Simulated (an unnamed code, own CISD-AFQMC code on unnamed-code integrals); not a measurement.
CH4Si, SMILES `C[SiH]` (lower singlet) (charge 0, multiplicity 1). This singlet lies 1.01 eV below the relaxed triplet at the level composite: frozen-core CCSD(T) with HF/cc-pVQZ and the correlation energy extrapolated as X^-3 from cc-pVTZ and cc-pVQZ, plus CCSDT(Q) minus CCSD(T) in cc-pVDZ // PBE0-D3(BJ)/def2-TZVP (unnamed code).

Z-matrix (Å, degrees):
```
C
H 1 1.0904
H 1 1.0976 2 109.03
H 1 1.0978 2 108.99 3 114.64
Si 1 1.8925 2 113.79 4 122.57
H 5 1.5307 1 94.20 2 179.88
```
Charge 0, multiplicity 1.

Frozen-core energies in cc-pVDZ from the unnamed code at a geometry from PBE0-D3(BJ)/def2-TZVP; the HF reference has <S^2> = 0.00 (restricted, and unstable towards unrestricted orbitals) and the T1 diagnostic is 0.012.

| level | energy (Ha) |
|---|---|
| HF | -329.06601 |
| MP2 | -329.29846 |
| CCSD | -329.33807 |
| CCSD(T) | -329.34527 |

Question: Estimate the energies of CCSDT, phaseless AFQMC, CISD trial (own CISD-AFQMC code on the unnamed code integrals; ±0.25 mHa) and CCSDT(Q), and give each level's difference from CCSDT(Q).

Answer: 
| level | energy (Ha) | difference from CCSDT(Q) (mHa) |
|---|---|---|
| MP2 | -329.29846 | 48.11 |
| CCSD | -329.33807 | 8.50 |
| CCSD(T) | -329.34527 | 1.30 |
| CCSDT | -329.34616 | 0.41 |
| phaseless AFQMC, CISD trial (own CISD-AFQMC code on the unnamed code integrals; ±0.25 mHa) | -329.34672 | -0.16 |
| CCSDT(Q) | -329.34657 | 0.00 |
